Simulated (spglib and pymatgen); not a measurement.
HoCuSi in P6₃/mmc

Space group P6₃/mmc (No. 194); a = b = 4.1000 Å, c = 7.4720 Å, α = β = 90.00°, γ = 120.00°

```tsv
atom	site	symmetry	x	y	z
Ho	2a	-3m.	0.0000	0.0000	0.0000
Si	2d	-6m2	0.6667	0.3333	0.2500
Cu	2c	-6m2	0.3333	0.6667	0.2500
```

Task: Describe the stacking of atomic layers parallel to (100) and the surface mesh of an ideal cut.

Result: Surface mesh 4.100 Å × 7.472 Å, angle 90.0°, area 30.64 Å². The stacking repeats (up to a lateral shift) every 3.551 Å. Layers (atoms within 0.1 Å grouped), per mesh:

| layer | height (Å) | atoms | gap to next (Å) |
|---|---|---|---|
| 1 | 0.00 | Cu Si | 1.18 |
| 2 | 1.18 | Si Cu | 1.18 |
| 3 | 2.37 | Ho2 | 1.18 |

Coordinates from mp-4476 of the Materials Project (computed, not measured). Worked out with spglib and pymatgen to 0.01 Å.
